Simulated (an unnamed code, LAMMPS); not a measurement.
# Forces and charges in glassy 68GeO2-29SrO-3Gd2O3 (mol %) (105 atoms), part 2 of 2

What does DFT give for glassy 68GeO2-29SrO-3Gd2O3 (mol %) (105 atoms) as built?

unnamed code; Kohn-Sham DFT, LDA, PAW (set soft_2), plane waves.

The cell: 26 Ge, 11 Sr, 2 Gd and 66 O. The quench rate of 20 K/ps is orders of magnitude faster than experiment. The starting topology of bonds comes from the classical model. Without a Hubbard term or exact exchange, open shells on Gd are likely too delocalised. The Brillouin zone is sampled at Γ only, in a cell whose shortest periodic width is 11 Å.

So far: The starting structure; How the cell was made; Plane-wave single point.

### Step 3. Plane-wave single point (continued)

Magnetic moments by element:

```csv
element,coordination,atoms,mean moment (μB),spread,least,most
Gd,all,2,0.0245,6.73,-6.71,6.76
Ge,all,26,0,1.0e-4,-3.0e-4,3.0e-4
O,all,66,0,0.0019,-0.0072,0.0108
Sr,all,11,0,2.0e-4,-5.0e-4,0
```

Density of states as counts of states in windows of 1 eV (from the Fermi level), total and the larger projections:

| from (eV) | to (eV) | total up | total down | O p | Ge p | Ge s | Gd f |
| --- | --- | --- | --- | --- | --- | --- | --- |
| -10 | -9 | 8.0 | 8.0 | 9.2 | 1.3 | 3.8 | 0.0 |
| -9 | -8 | 5.9 | 6.0 | 7.2 | 1.2 | 2.1 | 0.0 |
| -8 | -7 | 8.3 | 8.3 | 11.4 | 3.1 | 1.1 | 0.0 |
| -7 | -6 | 18.0 | 17.9 | 26.0 | 7.0 | 0.7 | 0.1 |
| -6 | -5 | 19.6 | 19.9 | 30.1 | 5.0 | 0.6 | 0.2 |
| -5 | -4 | 30.3 | 29.0 | 48.5 | 3.8 | 0.3 | 2.2 |
| -4 | -3 | 43.1 | 44.2 | 70.4 | 1.8 | 0.2 | 10.9 |
| -3 | -2 | 43.2 | 43.2 | 81.2 | 1.0 | 0.1 | 0.8 |
| -2 | -1 | 21.0 | 21.0 | 40.3 | 0.4 | 0.0 | 0.1 |
| -1 | 0 | 0.6 | 0.5 | 1.1 | 0.0 | 0.0 | 0.0 |
| 0 | 1 | 0.8 | 0.9 | 0.2 | 0.1 | 0.5 | 0.1 |
| 1 | 2 | 7.2 | 7.1 | 0.3 | 0.0 | 0.2 | 13.4 |
| 2 | 3 | 5.3 | 5.4 | 2.3 | 1.2 | 3.4 | 0.0 |
| 3 | 4 | 13.2 | 12.6 | 4.3 | 3.0 | 5.2 | 0.0 |
| 4 | 5 | 21.5 | 22.3 | 5.0 | 6.0 | 4.6 | 0.0 |

The curve was stored every 0.10 eV, coarse against its broadening of 0.08 eV, so these counts are rough.

Between -26 and -10 eV lie 484 more states.

The levels nearest the highest filled one (over half full), pooled over k-points and spins:

```
level less the highest filled one (eV)  occupation
                                -0.276           1
                                -0.276           1
                               -0.0261           1
                               -0.0246           1
                               -7.0e-4           1
                                     0           1
                                  1.97           0
                                  1.97           0
                                  2.13           0
                                  2.16           0
                                  2.19           0
                                  2.19           0
```

Spin density in the ab plane at fractional z = 0.454, with atoms of Ge and Sr and O within 0.2 Å of it.

Ten even steps from '0' (-1.5 e/Å³) to '9' (0.0 e/Å³), each cell a mean:
```
99999999999999999999999999999999
99999999999999999999999999999999
99999999999999999999999999999999
99999999999999999999999999999999
99999999999999999999999999999999
99999999999999999999999999999999
99999999999999999999999999999999
99999999999999999999999999999989
89999999999999999999999999999503
89999999999999999999999999999503
99999999999999999999999999999988
99999999999999999999999999999999
99999999999999999999999999999999
99999999999999999999999999999999
99999999999999999999999999999999
99999999999999999999999999999999
99999999999999999999999999999999
99999999999999999999999999999999
99999999999999999999999999999999
99999999999999999999999999999999
99999999999999999999999999999999
99999999999999999999999999999999
99999999999999999999999999999999
99999999999999999999999999999999
```
Columns run along a (11.4 Å), rows up along b (11.4 Å). Atoms in or near the plane, at fractional coordinates: Ge at (0.64, 0.63), Ge at (0.52, 0.12), Ge at (0.84, 0.30), Ge at (0.37, 0.60), Sr at (0.96, 0.03), O at (0.89, 0.44), O at (0.47, 0.47), O at (0.19, 0.18), O at (0.78, 0.69).

Electrostatic potential energy in the ab plane at fractional z = 0.454, with atoms of Ge and Sr and O within 0.2 Å of it. With pseudopotentials it is smooth inside the atoms' cores, unlike the true potential.

Ten even steps from '_' (-35 eV) to '@' (13 eV), each cell a mean:
```
==##%%@@%%++**####%%%%%%%%%%@@@@@@@@@@@@@@@@@@@@@@@@@@%%##==....
%%%%@@@@**--==%%@@@@@@@@@@@@@@@@@@@@@@@@@@@@@@@@@@@@@@@@%%%%####
@@@@@@@@%%##%%@@@@@@@@@@@@@@@@@@@@@@@@@@@@@@@@@@@@@@@@@@@@@@@@@@
@@@@@@%%%%%%@@@@@@@@@@@@@@@@@@@@@@@@@@@@@@@@@@@@@@@@@@@@@@@@@@@@
@@@@%%######%%@@@@@@@@@@@@@@@@@@@@@@@@@@@@@@@@@@@@@@@@@@@@@@@@@@
@@%%########%%%%++++%%@@@@@@@@@@%%%%@@@@@@@@@@@@%%%%@@@@@@@@@@@@
%%%%%%%%%%%%@@**::..++%%@@@@%%==..::##%%####%%++....==@@@@%%%%%%
##%%@@@@@@@@@@@@**++**++++##%%==..::**==::--++--____--%%##++====
==##%%@@@@@@@@@@@@##--....::**%%####++..____::**++++##%%++..__..
==##@@@@@@@@@@@@@@**::____..++%%@@%%**::....--##@@@@@@%%==..__..
**%%@@@@@@@@@@@@@@##==::..--**%%@@@@%%**++++##%%@@@@@@%%##++====
%%@@@@@@@@@@@@@@@@%%%%##****----**@@@@@@%%%%@@@@@@@@@@@@####%%%%
@@@@@@@@@@@@@@@@@@@@@@@@@@**____..##%%@@@@@@@@@@@@@@@@++....**@@
@@@@@@@@@@@@@@%%%%%%@@@@@@%%==::==######%%@@@@@@@@@@%%::____==@@
@@@@@@@@@@%%%%######%%@@@@@@@@%%##++++**%%@@@@@@@@##**==--==%%@@
@@@@@@@@@@%%%%##**##%%@@@@@@@@@@%%****##%%++==**##--....--**%%@@
@@@@@@@@@@@@%%%%##%%%%@@@@@@%%%%%%%%%%%%##::__--++..____..++%%@@
@@@@@@@@@@@@@@@@@@@@@@@@@@@@++--**%%@@@@@@**++****--....--**%%@@
@@@@@@@@@@++==**@@@@@@@@@@@@**==**%%%%@@@@@@@@@@%%##++++##%%@@@@
@@@@@@@@**____::%%@@@@@@@@%%##==----++%%@@@@@@@@@@@@%%%%%%@@@@@@
%%%%@@@@%%--::==##%%@@@@@@%%==..____::**%%@@@@@@@@@@@@@@%%%%####
==##%%@@@@%%##++==++##%%####++..____::##@@@@@@@@@@@@@@%%##==::::
__++%%@@@@%%**--::--++--__..**++--==**%%@@@@@@@@@@@@%%##==______
__++%%@@@@%%##==--==**--..::##%%%%%%%%@@@@@@@@@@@@@@%%##==______
```
Columns run along a (11.4 Å; values clipped at the 3rd and 97th percentile), rows up along b (11.4 Å). Atoms in or near the plane, at fractional coordinates: Ge at (0.64, 0.63), Ge at (0.52, 0.12), Ge at (0.84, 0.30), Ge at (0.37, 0.60), Sr at (0.96, 0.03), O at (0.89, 0.44), O at (0.47, 0.47), O at (0.19, 0.18), O at (0.78, 0.69).

Mean Löwdin charges: Gd +1.03, Ge +1.46, O -0.81, Sr +1.77 e (they miss 0.68 % of the electrons, so they add up to more than the cell's charge). The cell holds a total moment of 0 μB, from site moments of up to 6.8 μB that point both ways; no search proves this magnetic order the lowest. The largest share in the top eV of filled states is O p (98 % of the projected weight), and in the lowest eV of empty states Gd f (85 % of the projected weight).

### Step 4. Structure statistics

Bonds and neighbours are counted at the geometry of the runs.

Density 4.74 g/cm³, 14.09 Å³ an atom.

g(r), total and by pair (bins of 0.2 Å):

| r (Å) | total | O-O | O-Ge | O-Sr | O-Gd | Ge-Ge | Ge-Sr |
| --- | --- | --- | --- | --- | --- | --- | --- |
| 1.60 | 0.46 | 0.00 | 1.47 | 0.00 | 0.00 | 0.00 | 0.00 |
| 1.80 | 3.09 | 0.00 | 9.91 | 0.00 | 0.00 | 0.00 | 0.00 |
| 2.00 | 0.44 | 0.00 | 1.41 | 0.00 | 0.00 | 0.00 | 0.00 |
| 2.20 | 0.13 | 0.00 | 0.07 | 0.00 | 4.55 | 0.00 | 0.00 |
| 2.40 | 0.31 | 0.14 | 0.00 | 1.09 | 4.65 | 0.00 | 0.00 |
| 2.60 | 1.68 | 3.05 | 0.05 | 3.50 | 0.00 | 0.00 | 0.00 |
| 2.80 | 1.56 | 3.12 | 0.05 | 2.42 | 0.00 | 0.00 | 0.00 |
| 3.00 | 0.69 | 1.07 | 0.30 | 1.00 | 0.00 | 0.58 | 0.00 |
| 3.20 | 0.86 | 0.98 | 0.46 | 0.71 | 0.00 | 2.73 | 0.80 |
| 3.40 | 1.13 | 0.77 | 0.59 | 1.12 | 1.57 | 4.53 | 2.87 |
| 3.60 | 0.91 | 0.60 | 1.13 | 0.32 | 1.37 | 0.56 | 2.91 |
| 3.80 | 1.07 | 0.88 | 1.36 | 0.45 | 0.60 | 0.24 | 2.83 |
| 4.00 | 0.95 | 0.70 | 1.15 | 0.95 | 1.38 | 0.32 | 2.45 |
| 4.20 | 1.03 | 0.55 | 1.47 | 1.20 | 0.75 | 0.90 | 1.88 |
| 4.40 | 0.92 | 0.71 | 1.39 | 0.55 | 1.16 | 0.54 | 0.97 |
| 4.60 | 0.95 | 0.78 | 1.07 | 1.49 | 1.71 | 0.75 | 0.10 |
| 4.80 | 1.13 | 1.16 | 1.04 | 1.66 | 1.94 | 0.46 | 0.72 |
| 5.00 | 1.06 | 1.27 | 0.73 | 1.62 | 1.62 | 0.76 | 0.25 |
| 5.20 | 1.11 | 1.44 | 0.84 | 1.41 | 0.33 | 0.77 | 0.75 |
| 5.40 | 1.04 | 1.33 | 0.90 | 0.80 | 0.61 | 1.14 | 0.50 |
| 5.60 | 0.80 | 0.88 | 0.78 | 0.70 | 0.57 | 1.06 | 0.72 |

Bonds by pair of elements; cutoffs follow the first minimum of g(r), held within bounds set by covalent radii, and pairs that aren't listed don't count as bonded:

```csv
pair A-B,cutoff (Å),bonds,mean length (Å),spread (Å),shortest (Å),B about A,A about B
O-Ge,2.27,120,1.80,0.1,1.66,1.82,4.62
O-Sr,3.23,77,2.74,0.208,2.39,1.17,7
O-Gd,3.07,11,2.31,0.101,2.15,0.167,5.5
```

The cutoff for O-Sr falls short of the minimum of g(r), so counts run low and odd coordinations can be artefacts.

How many atoms have how many bonded neighbours:

| element | mean | 2 | 3 | 4 | 5 | 6 | 7 | 8 | 9 |
| --- | --- | --- | --- | --- | --- | --- | --- | --- | --- |
| Gd | 5.5 | 0 | 0 | 0 | 1 | 1 | 0 | 0 | 0 |
| Ge | 4.62 | 0 | 0 | 14 | 8 | 4 | 0 | 0 | 0 |
| O | 3.15 | 8 | 40 | 18 | 0 | 0 | 0 | 0 | 0 |
| Sr | 7 | 0 | 0 | 0 | 1 | 3 | 3 | 3 | 1 |

Bond angles (no mean is given where the spread exceeds 20°):

| angle | count | mean (°) | spread (°) |
| --- | --- | --- | --- |
| O-Ge-O | 224 | - | - |
| Ge-O-Sr | 128 | 109 | 17.7 |
| Ge-O-Ge | 55 | 136 | 16.6 |
| Sr-O-Sr | 27 | 96.8 | 16.4 |

Oxygen atoms by the number of network formers (Si, P, Ge, B, Al, As, Ga) bound to them:

| network formers bound to O | O atoms | per cent |
| --- | --- | --- |
| 0 | 0 | 0 |
| 1 | 13 | 19.7 |
| 2 | 52 | 78.8 |
| 3 | 1 | 1.5 |

Network units: each former by its oxygen neighbours and how many of them bridge to another former:

```csv
former,O neighbours,bridging O,atoms
Ge,4,2,1
Ge,4,3,7
Ge,4,4,6
Ge,5,3,1
Ge,5,4,2
Ge,5,5,5
Ge,6,6,4
```

Bond length by coordination (bonds to H left out):

```csv
element,coordination,atoms,mean bond length (Å)
Gd,5,1,2.27
Gd,6,1,2.35
Ge,4,14,1.72
Ge,5,8,1.83
Ge,6,4,1.91
O,2,8,1.80
O,3,40,2.12
O,4,18,2.35
Sr,5,1,2.55
Sr,6,3,2.65
Sr,7,3,2.75
Sr,8,3,2.78
Sr,9,1,2.88
```

Rings of the network by King's shortest-path rule, up to 12 atoms, one path for each pair of neighbours; H, halogens, alkali and alkaline-earth atoms are left out, and the last column divides by all other atoms, bonded or not:

| ring size (atoms) | rings | per network atom |
| --- | --- | --- |
| 4 | 4 | 0.043 |
| 6 | 13 | 0.138 |
| 8 | 27 | 0.287 |
| 10 | 31 | 0.33 |
| 12 | 25 | 0.266 |

First main peaks of g(r), for some of the pairs, lie near 2.7 Å (O-O), 1.8 Å (O-Ge), 2.6 Å (O-Sr), 2.3 Å (O-Gd), 3.4 Å (Ge-Ge) and 3.5 Å (Ge-Sr). Counting bonds to Ge alone, not to Gd, 79 % of the oxygens join two of these atoms and 20 % one; 2 % join three. The commonest Ge unit has 4 oxygens, 3 of them shared with other formers (7 of 26 atoms). Rings of 10 atoms are the most common (31 % of those counted); sizes run from 4 to 12, where the search stops.

The surroundings of Ge10, which bears the longest force, nearest first, numbered as they follow in the input and with coordinates relative to it.

```csv
atom,x,y,z,distance (Å),bonds,Löwdin charge (e),moment (μB),Fx,Fy,Fz (eV/Å)
Ge10,0.00,0.00,0.00,0.00,5,1.46,0.00,-1.07,-0.77,-2.11
O64,0.34,1.71,-0.17,1.75,3,-0.76,0.00,0.50,-0.06,2.22
O57,-0.11,-1.01,1.43,1.75,3,-0.64,-0.01,0.26,0.34,1.30
O92,-0.55,-0.90,-1.44,1.79,3,-0.71,0.00,-0.16,-0.25,-0.82
O80,1.71,-0.59,-0.35,1.84,3,-0.80,0.00,1.05,1.21,0.49
O81,-1.98,0.50,0.22,2.05,3,-0.84,0.00,1.13,0.84,1.59
O82,1.07,0.91,2.71,3.05,3,-0.79,0.00,-1.70,-1.13,-0.66
Ge26,0.22,2.70,-1.57,3.13,4,1.51,0.00,-0.49,-0.89,-0.31
O53,-0.49,1.59,-2.69,3.16,4,-0.84,0.00,-0.33,-0.03,-1.88
Ge24,2.34,-2.10,-0.87,3.26,4,1.47,0.00,-1.12,0.36,-0.30
Sr33,-1.30,2.05,2.24,3.30,8,1.79,0.00,0.16,0.03,-0.16
Ge6,0.70,-0.80,3.19,3.36,6,1.43,0.00,0.85,-1.76,1.01
Ge18,-1.11,-0.10,-3.18,3.37,6,1.43,0.00,-0.14,-1.47,1.47
```

The column of bonds counts only the pairs O-Ge within 2.27 Å, O-Sr within 3.23 Å, O-Gd within 3.07 Å; other neighbours, such as metal atoms beside each other in a compound, aren't counted, and periodic images can show an atom twice.

### Step 5. What came out

```yaml
free_energy_per_atom: -1927.9976 eV/atom
pressure: -2.146 GPa
r_m_s_force_component: 0.8977 eV/Å
spacing_of_highest_filled_and_lowest_empty_level: 1.969 eV
wall_time_of_the_1_dft_run: 90 s
```

Between filled and empty levels lie 1.97 eV (at Γ alone); a local or semilocal functional tends to put such gaps too low. In a disordered cell it changes from sample to sample, and tail or defect levels can set it. The cell holds a total moment of 0 μB, from site moments of up to 6.8 μB that point both ways; no search proves this magnetic order the lowest.

**Limits.** The geometry was minimised with a classical potential after classical dynamics and isn't relaxed at this level: its force components are 0.90 eV/Å r.m.s. The run was spin polarised, started with 1 moments up and 1 down in a pattern of our own, ending at 0.0 μB in the cell; that starting order needn't be the real material's, and it bears on forces, charges and levels. The pressure of -2.1 GPa belongs to a cell and atoms that aren't relaxed at this level.

Measured cost of this study's runs, whether or not they are used above (Sr11Gd2Ge26O66, 105 atoms), on shared hosts:

| program | run | level | k-mesh | cutoff | hardware | wall time |
| --- | --- | --- | --- | --- | --- | --- |
| unnamed code | SCF and DOS | LDA, spin-polarised | 1×1×1 | 420 eV | 8 threads of Arm Neoverse V2 | 90 s |

[Logs are printed without paths, hosts, clocks, repeated set-up lines and the standing remarks that a program may print on its own settings, such as how far it seeks lower states.]

[Hosts, paths, dates, database ids (printed as entryN), source tags and the programs' standing remarks are cut or masked in the printed files.]
